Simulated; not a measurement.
# Phonons of ScInPd in the AlB2 type, part 2 of 3

The plan: relax ScInPd in the AlB2 type, check its phonons, and, if the lattice is stable, compute its Eliashberg function and ρ(T).

DFT PBE, scalar-relativistic, plane waves, PAW; PAW set soft_1.

So far. Step 2 (Rough relaxation): The largest force is now zero by symmetry and the largest stress component 0.33 GPa. Step 3 (Relaxing cell and atoms): The largest force is now zero by symmetry and the largest stress component 9.0e-4 GPa. The relaxed cell has a = 4.650, c = 3.204 Å (conventional setting).

The structure was built from a prototype and need not be the compound's stable phase.

### Step 4. Tight relaxation

No force is left; the cell is relaxed once more with another smearing and tight thresholds.

Contents of input.yaml:

```yaml
crystal:
  lattice:
    - [4.6499828753, 0.0, 0.0]
    - [-2.3249914377, 4.0270032971, 0.0]
    - [0.0, 0.0, 3.2037274747]
  atoms:
    - { symbol: Sc, position: [0.0, 0.0, 0.0] }
    - { symbol: In, position: [0.3333333333, 0.6666666667, 0.5] }
    - { symbol: Pd, position: [0.6666666667, 0.3333333333, 0.5] }
kpoints:
  mp_grid: { grid: [6, 6, 8] }
hamiltonian:
  xc: pbe
  pseudopotentials: { kind: paw, paw: { folder: soft_1 } }
scf:
  occupations: { method: methfessel_paxton, width: 0.2 }
output:
  forces: true
  stress: true
  eigenvalues: true
relax:
  adjacent_minimum: "off"
  f_tol: 0.001
  max_steps: 60
  cell: { stress_tol: 0.01 }
```

On the command line:

```bash
> dft run input.yaml --threads 4 --pin off --max-ram 12288MiB --backend cpu --events-out ev --progress --plain --runs-dir out
```

Numbers of over 12 decimals in the logs are rounded to 6 here.

Log:

```text
[the first part of the log is left out]
  E_vxc        = -371.814915  (∫ρ·V_xc dr)
  E_paw        = -9010.212131  (= ΣΔE_a)
  E_vpaw       = -876.281272  (= ΣTr[D̂ρ^β])
  E_aug_tail   = 0.000415  (compensation charges beyond the density's cutoff)
  E_ewald      = -4565.632968
  E_smearing   = -0.002049  (= −TS)
  E_closure    = -0.000000  (closes the sum)
  Σ components = -14708.476796   (vs F -14708.476796, Δ=0.00e0)
[...]
--- Stress (GPa, compression-positive) ---
        0.000178      -0.000000       0.000000
       -0.000000       0.000178       0.000000
        0.000000       0.000000      -0.000802
  P = ⅓ Tr σ = -0.0001 GPa (-0.001 kbar)
--- Band table (eV; the first three rows and the last of 35) ---
[...]
--- Relaxed structure (4 steps of the walk, 4 accepted, 1 SCFs on fresh bases) ---
[...]
cell:  # Å, volume = 60.1174 Å³
    - [4.644552, 2.8833937343093e-11, 0.0]
    - [-2.322276, 4.022300, 0.0]
    - [0.0, 0.0, 3.217967]
  atoms:
    - { symbol: Sc, position: [0, 0, 0.0] }
    - { symbol: In, position: [0.333333, 0.666667, 0.500000] }
    - { symbol: Pd, position: [0.666667, 0.333333, 0.500000] }
```

Elapsed: 7.9 s, on 4 threads of Arm Neoverse V1, shared host; peak memory 0.47 GiB.

Step by step:

```csv
step,energy less that of the first step (eV),largest force component (eV/Å),pressure (GPa),volume (Å³)
1,0.0000,0.0000,0.03,59.99
2,-0.0003,0.0000,-0.02,60.13
3,-0.0003,0.0000,0.02,60.11
4,-0.0003,0.0000,0.00,60.12
5,-0.0003,0.0000,0.00,60.12
```

The log counts 1 steps on a newly chosen plane-wave basis, not all of them marked here; energy and pressure can jump at such steps.

```csv
"conventional cell, symmetrised",before,after,change
a (Å),4.650,4.645,-0.1 %
b (Å),4.650,4.645,-0.1 %
c (Å),3.204,3.218,+0.4 %
volume (Å³/atom),20.00,20.04,+0.2 %
```

Final coordinates:

```xyz
3
Lattice="4.6446 0.0000 0.0000 -2.3223 4.0223 0.0000 0.0000 0.0000 3.2180" Properties=species:S:1:pos:R:3 pbc="T T T"
Sc    0.0000    0.0000    0.0000
In    0.0000    2.6815    1.6090
Pd    2.3223    1.3408    1.6090
```

Numbers from this step:

```
pressure        : -1.49e-4 GPa
volume per atom : 20.04 Å³/atom
```

The largest force is now zero by symmetry and the largest stress component 8.0e-4 GPa, small enough for phonons.

### Step 5. Phonons by linear response: q 2×2×2, k 4×4×6

Couplings are defined for a stable lattice alone, so phonons come first.

Contents of input.yaml:

```yaml
crystal:
  lattice:
    - [4.6445524902, 0.0, 0.0]
    - [-2.3222762451, 4.0223004457, 0.0]
    - [0.0, 0.0, 3.2179673517]
  atoms:
    - { symbol: Sc, position: [0.0, 0.0, 0.0] }
    - { symbol: In, position: [0.3333333333, 0.6666666667, 0.5] }
    - { symbol: Pd, position: [0.6666666667, 0.3333333333, 0.5] }
kpoints:
  mp_grid: { grid: [4, 4, 6] }
hamiltonian:
  xc: pbe
  pseudopotentials: { kind: paw, paw: { folder: soft_1 } }
scf:
  occupations: { method: methfessel_paxton, width: 0.2 }
output:
  eigenvalues: true
phonons:
  method: dfpt
  qmesh: [2, 2, 2]
  temperatures: { t_max: 1000, t_step: 50 }
  qpath:
    path:
      - [[0.0, 0.0, 0.0], [0.5, 0.0, 0.0], [0.33333333, 0.33333333, 0.0], [0.0, 0.0, 0.0], [0.0, 0.0, 0.5], [0.5, 0.0, 0.5], [0.33333333, 0.33333333, 0.5], [0.0, 0.0, 0.5]]
      - [[0.5, 0.0, 0.5], [0.5, 0.0, 0.0]]
      - [[0.33333333, 0.33333333, 0.5], [0.33333333, 0.33333333, 0.0]]
    npoints: 10
```

Log:

```text
Warning: phonons: the dynamical matrix that this run interpolates holds no multipole term above the dipole-dipole one, and a site of this crystal is no centre of inversion, so its interpolated transverse optical and acoustic branches and sound speeds can stay off near Gamma, and the density of states and the thermodynamics with them. What a run solves at a wave vector of phonons.qpoints, Gamma apart, where the deck admits one, is free of this, and under fd what a larger phonons.supercell samples
[...]
Crystal: 3 atoms, lattice volume = 60.117 Å³
Basis set: ecut = 420 eV, 1193 PW (Γ), exchange–correlation on 64×64×48 points (8 copies of the dense FFT grid, shifted against one another)
Bands: 26, of which v1, the nominal top of the filled ones, is band 21 counted from 1 (20 counted from 0)
Symmetry: 12 space group operations
k-points: 16 of 96 (time reversal used)
[...]
SCF iter   1: F=—  HF=-14728.095256 eV  |F-HF|=—  |Δ(HF+E_count)|=         —  Δρ=5.58e-1  dr2=3.97e2  ethr=3.10e-3  ⟨swp⟩=4.2  Hψ=1454  notcnv=0
[...]
SCF iter  14: F=-14708.374968 eV  HF=-14708.374968 eV  |F-HF|=0.00e0  |Δ(HF+E_count)|=    0.00e0  S|Δr|=    0.00e0  Δρ=2.81e-8  dr2=5.62e-13  ethr=1.00e-12  ⟨swp⟩=5.0  Hψ=1623  notcnv=0
SCF 1 converged in 14 iterations: F = -14708.374968 eV  dr2 = 5.62e-13
[...]
SCF iter   1: F=—  HF=-14708.374970 eV  |F-HF|=—  |Δ(HF+E_count)|=         —  Δρ=4.39e-7  dr2=8.84e-11  ethr=5.63e-8  ⟨swp⟩=3.0  Hψ=2560  notcnv=0
eigensolver tolerance schedule: the retry pair's looser diagonalisation over-reported the residual by 267286.10 of it (diagonalisation noise at an unbounded share of the residual, at the tolerance the schedule requests for it); recorded, not acted on — ethr = c·dr2/N_el stays at c = 1.0e-1
[...]
SCF iter   2: F=—  HF=-14708.374968 eV  |F-HF|=—  |Δ(HF+E_count)|=   2.50e-6  S|Δr|=    0.00e0  Δρ=2.27e-7  dr2=2.43e-11  ethr=1.00e-12  ⟨swp⟩=3.1  Hψ=970  notcnv=0
SCF iter   3: F=-14708.374968 eV  HF=-14708.374968 eV  |F-HF|=3.64e-12  |Δ(HF+E_count)|=  2.36e-11  S|Δr|=    0.00e0  Δρ=1.44e-7  dr2=9.45e-12  ethr=1.00e-12  ⟨swp⟩=3.7  Hψ=1052  notcnv=0
SCF 2 converged in 3 iterations: F = -14708.374968 eV  dr2 = 9.45e-12
phonons: the bands overlap, so this run is a metal and interpolates without the dipole-dipole term. If the crystal is really an insulator or semiconductor, its LO-TO splitting is missing
NSCF: frozen V_eff on 16 k-points
[...]
DFPT response loops at q = (0, 0, 0) (fractional): preconditioner auto → Kerker (q_TF=auto, 2.570 Å⁻¹) (partly filled bands, converged f_vac=0.000); β = 1.00, the filter's whole step (`scf.mixing.beta` (0.50) is not read by the response loops under this deck's `scf.mixing.preconditioner`; to damp them name `kerker` or `kerker_dos`, under which they read `scf.mixing.beta`, and type it under 1.00, their step now; both keys bind the ground state too); Broyden in place of MSR1
[...]
SCF converged after 14 iterations
Stability not checked: this state was not tested for a lower state beside it, because cold or Methfessel-Paxton smearing, or corrected tetrahedra, fill the levels in a way that the test cannot read (fill_not_monotonic; see scf.lower_state_search)
Free energy (F): -14708.374968 eV
[...]
Internal energy: -14708.359462 eV  (E = F + TS)
E sigma→0 (E₀):  -14708.371092 eV
Entropy (-TS):   -0.015506 eV (-5.169 meV/atom)
Fermi energy:    13.336903 eV
[...]
--- Band table (eV; the first three rows and the last of 16) ---
  k-point 0: bands = [... 17 lower, 11.1372, 11.1372, 12.9501, 12.9501, 13.2248, 15.7233, 15.7233, 16.5190, ... 1 higher]
  k-point 1: bands = [... 17 lower, 10.8173, 10.8173, 13.4491, 13.4491, 13.5971, 15.2180, 15.2180, 16.6769, ... 1 higher]
  k-point 2: bands = [... 17 lower, 10.3436, 10.4980, 13.1753, 14.4016, 14.4016, 14.7150, 14.7150, 16.2652, ... 1 higher]
  k-point 15: bands = [... 17 lower, 10.5881, 11.1852, 12.2722, 12.8406, 13.1020, 13.5912, 15.3992, 16.2335, ... 1 higher]
--- Phonons (Γ-DFPT): 6 representative perturbations + reference (Σ response iterations 20) ---
  ASR residual: 2.071e-5 → 0.000e0 eV/Å²; symmetrization residual: 1.010e-5 eV/Å²
  ASR residual per site (eV/Å²): 1.38e-5 1.92e-5 2.07e-5
  Γ frequencies (cm⁻¹): 0.00 0.00 0.00 48.50 126.00 126.00 151.36 192.06 192.06
--- Phonons (arbitrary-q DFPT): 4 irreducible q on the 2×2×2 mesh ---
  q = [0.0000, 0.0000, 0.0000] (star 1, of the zone-centre solve; hermiticity 2.28e-6, symmetrization 5.55e-12): -0.00 0.00 0.00 48.50 126.00 126.00 151.36 192.06 192.06
  q = [0.0000, 0.0000, -0.5000] (star 1, 6 solved perturbations in 132 linear systems a pass and spin channel, the states on 28 of 96 k-point pairs; hermiticity 4.49e-6, symmetrization 2.58e-12): 47.85 47.85 52.65 107.65 128.13 128.13 177.23 183.27 183.27
  q = [0.0000, -0.5000, 0.0000] (star 3, 9 solved perturbations on 28 of 96 k-point pairs; hermiticity 1.04e-4, symmetrization 3.74e-6): -31.26 -26.31 27.16 63.90 122.20 132.07 136.86 167.29 201.51
[...]
sum rule: each row above includes the acoustic sum rule's correction from the zone centre's row sums; it moved no ω² by more than (0.29 cm⁻¹)²
  mesh force constants: q→R imaginary residual 1.54e-17; ASR residual 2.071e-5 → 0.000e0 eV/Å²; symmetrization residual 7.105e-15 eV/Å²
  interpolated dispersion: 93 rows × 9 modes
  density of states and harmonic sums: on the 16×16×20 q-mesh, interpolated from the force constants of a 2×2×2 supercell (no non-analytic term)
  largest difference from the sums on the solved wave vectors: F 1.75e-1 eV, S 2.28e-4 and C_V 5.30e-5 eV/K
  zero-point energy: 0.061421 eV/cell   skipped modes (ω ≤ 0): 163, of them read as no rigid motion or as one in doubt: 160 (5.098e-1 modes/cell left out, lowest -31.26 cm⁻¹)   left out of the sums: 5.67e-2 of the cell's modes: C_V's classical limit lies that fraction below 3 k_B per atom; for a crystal, a wire or a layer, F and S can be off by more, and a phonons.interpolated_qmesh denser along its periods is the remedy for the sampling
```

It took 42 s on 4 threads; peak memory 0.56 GiB; 2.7 min of CPU time.

In the SCF lines HF is the Harris–Foulkes energy and dr2 the Hartree energy of the density residual, in eV; the loop may stop once dr2 is under the threshold and the program's other checks hold. Hψ counts applications of the Hamiltonian.

This step gave:

- share of imaginary modes in the plain interpolation between solved wavevectors: 0.0564
- highest frequency, solved or plainly interpolated: 239.4 cm⁻¹

Solved on the 2×2×2 mesh alone; all other wavevectors are interpolated. Phonon branches along the path, in cm⁻¹:

```csv
point,branch 1,branch 2,branch 3,branch 4,branch 5,branch 6,branch 7,branch 8,branch 9
Γ,0,0,0,48,126,126,151,192,192
halfway,4,20,47,63,108,128,139,184,198
M,-31,-26,27,64,122,132,137,167,202
halfway,-28,-18,49,67,119,120,133,177,198
K,-29,37,54,72,105,115,134,185,192
halfway,-22,15,50,75,106,125,135,184,198
Γ,0,0,0,48,126,126,151,192,192
halfway,34,34,46,80,127,127,164,188,188
A,48,48,53,108,128,128,177,183,183
halfway,45,53,80,81,125,144,167,186,212
L,42,43,68,105,121,151,159,188,234
halfway,27,45,62,117,123,151,155,188,236
H,7,51,52,124,130,148,151,188,239
halfway,38,53,75,90,124,146,165,186,218
A,48,48,53,108,128,128,177,183,183
jump to L,42,43,68,105,121,151,159,188,234
halfway,-14,10,47,102,131,135,158,192,195
M,-31,-26,27,64,122,132,137,167,202
jump to H,7,51,52,124,130,148,151,188,239
halfway,27,30,56,82,126,139,173,179,200
K,-29,37,54,72,105,115,134,185,192
```

The phonon branches as a text plot (rows in cm⁻¹):

```
    234 |                             *******     *       *
    222 |                            *       **    *       *
    211 |                           *                       *
    200 |  *******  ****           *           *    ******   *
    189 |***      **  ********************************    *** ***
    177 |   **  **  **         ****             **    *      **
    166 |     **             **    ***       ***       *** **
    155 |*               ****         *******     *****   *
    144 | **          ***          ***    *  ***   **  *   ****
    132 |   **********       ******       **    **  ********* ***
    121 |*** ***** **********      *************  **    ***  ** *
    110 |  **    *******        **     **        ****          **
     98 |                      *  *  **      *  *    **    *
     87 |                     *    *          **       *    **
     76 |         ****       *     ***        *                 *
     65 |   * **** ** *     *         ****   * *  **    **    **
     53 |* ***   **  * * ***  ********    ********  *     *******
     42 | **    * *   ***   ***** ********    *** ** **    *  ***
     31 | *   **   *    *  ***          *    *         * *  **
     19 |* *     *    *** **             *  *       *   *  **
      8 |****          ** *               **         *    *
     -3 |                *
    -14 |   **       **                              **       *
    -26 |    *********                                ****     **
         Γ     M  K      Γ       A     L  H     A|L     M|H     K
```

Lowest modes at the softest wavevector of the mesh. The modes at q = (0.000, 0.500, 0.000) (shares of kinetic energy by element, %) (negative means imaginary):

```csv
mode,frequency (cm⁻¹),Sc %,In %,Pd %
1,-31.3,19,42,39
2,-26.3,1,0,99
3,27.2,70,16,14
4,63.9,10,89,1
5,122.2,89,10,1
6,132.1,24,5,71
```

Displacements in mode 1 (-31.3 cm⁻¹), the largest set to 1, in the home cell:
```
Sc1  1.00  0.00  0.00
In2 -0.93  0.00  0.00
Pd3 -0.93  0.00  0.00
```

Displacements in mode 5 (122.2 cm⁻¹), the largest set to 1, in the home cell:
```
Sc1 0.00 0.00 1.00
In2 0.00 0.00 0.21
Pd3 0.00 0.00 0.05
```

Among the solved wavevectors the lowest mode, translations apart, is -31.3 cm⁻¹, imaginary.

(Part 2 of 3 ends here.)

[Logs are printed without paths, hosts, clocks, repeated set-up lines and the standing remarks that a program may print on its own settings, such as how far it seeks lower states.]

[Hosts, paths, dates, database ids (printed as entryN), source tags and the programs' standing remarks are cut or masked in the printed files.]
